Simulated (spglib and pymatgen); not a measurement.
Zr₂N: one structure

An unreduced description of a crystal follows.

```
CELL_PARAMETERS angstrom
      0.00000    -5.41300    -3.30779
      0.00000     0.00000     3.30779
     -5.41300    -5.41300     3.30779
ATOMIC_POSITIONS crystal
  N  0.56661 0.84000 0.67769
  N  0.56661 0.84000 0.17769
  Zr 0.56661 0.13613 0.88156
  Zr 0.15887 0.72839 0.38156
  Zr 0.97435 0.95161 0.97382
  Zr 0.56661 0.54387 0.47382
```

**Question.** What is the symmetry of this crystal? Give space group, standard cell and sites.

**Answer.** Tetragonal, point group 4/mmm, Pearson symbol tP6, anti-rutile structure; the primitive cell holds 6 atoms. Sites, in one of the equivalent choices of origin:

Space group P4₂/mnm (No. 136); a = 5.413 Å, b = 5.413 Å, c = 3.308 Å, α = 90.00°, β = 90.00°, γ = 90.00°

```
atom  site  symmetry       x       y       z
----  ----  --------  ------  ------  ------
Zr      4f      m.2m  0.2961  0.2961  0.0000
N       2a      m.mm  0.0000  0.0000  0.0000
```

Coordinates from mp-1014265 of the Materials Project (computed, not measured). (spglib and pymatgen; tolerance 0.01 Å.)
